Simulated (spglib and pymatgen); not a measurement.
Here is the system:

```
K5As4
1.0
    5.83453    -2.59184     0.00000
    5.83453     2.59184     0.00000
   -4.02500     0.00000     9.60390
K As
5 4
Direct
  0.39444   0.39444   0.10299
  0.60879   0.60879   0.90107
  0.74950   0.74950   0.33279
  0.25667   0.25667   0.67023
  0.50740   0.50740   0.50469
  0.09764   0.09764   0.10870
  0.90533   0.90533   0.89419
  0.04561   0.04561   0.31235
  0.95831   0.95831   0.69101
```

### Question
Determine the space group and list the independent atoms.

### Answer
Monoclinic, point group m, Pearson symbol mS18; the primitive cell holds 9 atoms. Sites, in one of the equivalent choices of origin:

Space group Cm (No. 8); a = 11.669 Å, b = 5.184 Å, c = 10.413 Å, α = γ = 90.00°, β = 112.74°

```tsv
atom	site	symmetry	x	y	z
K	2a	m	0.1056	0.5000	0.8970
K	2a	m	0.3912	0.0000	0.0989
K	2a	m	0.2505	0.0000	0.6672
K	2a	m	0.2433	0.5000	0.3298
K	2a	m	0.4926	0.0000	0.4953
As	2a	m	0.4024	0.5000	0.8913
As	2a	m	0.0947	0.0000	0.1058
As	2a	m	0.4544	0.5000	0.6876
As	2a	m	0.0417	0.0000	0.3090
```

Structure: Materials Project mp-1223503, relaxed with DFT. (spglib and pymatgen; tolerance 0.01 Å.)
